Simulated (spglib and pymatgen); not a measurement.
Space group Ima2 (No. 46); a = 23.1642 Å, b = 5.5038 Å, c = 5.4006 Å, α = 90.00°, β = 90.00°, γ = 90.00°

```json
[
 {"atom": "Sr", "site": "8c", "symmetry": "1", "x": "0.1510", "y": "0.0160", "z": "0.0010"},
 {"atom": "Er", "site": "4a", "symmetry": "..2", "x": "0.0000", "y": "0.0000", "z": "0.9993"},
 {"atom": "Ga", "site": "4b", "symmetry": "m..", "x": "0.2500", "y": "0.5684", "z": "0.0378"},
 {"atom": "Cu", "site": "8c", "symmetry": "1", "x": "0.5707", "y": "0.0008", "z": "0.4994"},
 {"atom": "O", "site": "4b", "symmetry": "m..", "x": "0.2500", "y": "0.6151", "z": "0.3906"},
 {"atom": "O", "site": "8c", "symmetry": "1", "x": "0.0632", "y": "0.7498", "z": "0.2491"},
 {"atom": "O", "site": "8c", "symmetry": "1", "x": "0.0601", "y": "0.2511", "z": "0.2501"},
 {"atom": "O", "site": "8c", "symmetry": "1", "x": "0.1763", "y": "0.0445", "z": "0.4720"}
]
```

Primitive lattice vectors (Å):
```
-11.5821    2.7519    2.7003
 11.5821   -2.7519    2.7003
 11.5821    2.7519   -2.7003
```

Problem. Compute the reciprocal basis b1, b2, b3 (a_i·b_j = 2π δ_ij).

Solution. rows in 1/Å:
```
0.0000  1.1416  1.1634
0.2712  0.0000  1.1634
0.2712  1.1416  0.0000
```

Zone volume 0.7205 Å⁻³.

Problem. How many irreducible k-points remain of a Γ-centred 6×6×6 mesh, with time reversal?

Solution. 46 of 216.

The structure is the DFT-relaxed one (GGA, GGA+U or r2SCAN) of Materials Project entry mp-541324. (spglib and pymatgen; tolerance 0.01 Å.)
